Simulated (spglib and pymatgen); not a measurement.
**Cs₂LiScCl₆: a form to analyse**

Cs$_{2}$LiScCl$_{6}$: trigonal, a = 7.4561 Å, b = 7.4561 Å, c = 36.4617 Å, α = 90.00°, β = 90.00°, γ = 120.00°.

Give the spacings of the planes (2 -2 1) and (322) and the angle between them.

d(2 -2 1) = 3.216 Å, d(322) = 1.477 Å, angle between normals 83.0°; both lie in the zone [-6 -1 10].

Give the spacings of the planes (021) and (132) and the angle between them.

d(021) = 3.216 Å, d(132) = 1.782 Å, angle between normals 13.8°; both lie in the zone [1 1 -2].

Compute d for (3 0 -1) and (230) and their interplanar angle.

d(3 0 -1) = 2.149 Å, d(230) = 1.481 Å, angle between normals 36.7°; both lie in the zone [3 -2 9].

The structure is the DFT-relaxed one (GGA, GGA+U or r2SCAN) of Materials Project entry mp-1189625. Analysis: spglib and pymatgen, 0.01 Å.
